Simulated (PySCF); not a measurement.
Gas-phase reaction: SnF2 + 2 H ⇌ SnH2F2

Method: PySCF energies plus ideal-gas RRHO corrections (1 bar). † marks an energy on the PBE0/def2-TZVP geometry and frequencies. CCSD(T) freezes the core. Open shells (unrestricted): H (multiplicity 2); the rest are closed-shell singlets. Sn: scalar-relativistic def2 core potential, no spin-orbit coupling. SnH2F2: computed as isolated molecules; such fragments, hydroxides, amides, oligomers or adducts are transient or little studied in the gas. CCSD(T) isn't extrapolated to the basis-set limit; its ΔH°(298 K) is -384.0 kJ in def2-SVP and -396.2 kJ in def2-TZVPP. The harmonic model lacks anharmonicity and excited electronic states, which grow with temperature; levels with a mode under 35 cm⁻¹ are left out.

ΔH° and ΔS° at 298 K: BLYP/def2-TZVP† -347 kJ, -219 J/K; CCSD(T)/def2-SVP† -384 kJ, -219 J/K; M06-2X/def2-TZVP† -391 kJ, -219 J/K.

Problem. With the heat capacities included, give log10 K (1 bar) at 600, 1200, 1400, 1600, 2500 K from BLYP/def2-TZVP†, CCSD(T)/def2-SVP†, M06-2X/def2-TZVP†.

Solution. 
```
T (K)  BLYP/def2-TZVP†  CCSD(T)/def2-SVP†  M06-2X/def2-TZVP†
-----  ---------------  -----------------  -----------------
600               18.5               21.8               22.4
1200               3.2                4.8                5.1
1400               1.0                2.4                2.6
1600              -0.7                0.5                0.8
2500              -4.8               -4.0               -3.9
```
